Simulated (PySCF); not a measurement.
Gas-phase reaction: 4 CH2 = C4H8 (cyclic)

Energies from PySCF, thermal terms from the rigid-rotor harmonic-oscillator model, ideal gas at 1 bar. 'Table' is the NASA 1993 thermochemical table (part measured, part estimated). † marks an energy on the PBE0/def2-TZVP geometry and frequencies; other levels use their own. 6-31G* has spherical d functions here. Open shells (unrestricted): CH2 (multiplicity 3); the rest are closed-shell singlets. B3LYP is the form with VWN-RPA correlation. The harmonic model lacks anharmonicity and excited electronic states, which grow with temperature; levels with a mode under 35 cm⁻¹ are left out. The table's entry may be an old estimate for CH2, C4H8 (cyclic) (not checked at source).

```json
[
 {"level": "table", "ΔH°(298 K), kJ": "-1526.8", "minus table": "-", "ΔG°(1200 K), kJ": "-886.7"},
 {"level": "B3LYP/def2-TZVP†", "ΔH°(298 K), kJ": "-1480.8", "minus table": "46.0", "ΔG°(1200 K), kJ": "-836.5"},
 {"level": "BLYP/def2-TZVP†", "ΔH°(298 K), kJ": "-1471.0", "minus table": "55.8", "ΔG°(1200 K), kJ": "-826.7"},
 {"level": "HF/6-31G*", "ΔH°(298 K), kJ": "-988.3", "minus table": "538.5", "ΔG°(1200 K), kJ": "-337.1"},
 {"level": "PBE0/def2-TZVP", "ΔH°(298 K), kJ": "-1515.7", "minus table": "11.1", "ΔG°(1200 K), kJ": "-871.4"},
 {"level": "r2SCAN/def2-TZVP†", "ΔH°(298 K), kJ": "-1438.8", "minus table": "88.0", "ΔG°(1200 K), kJ": "-794.5"}
]
```
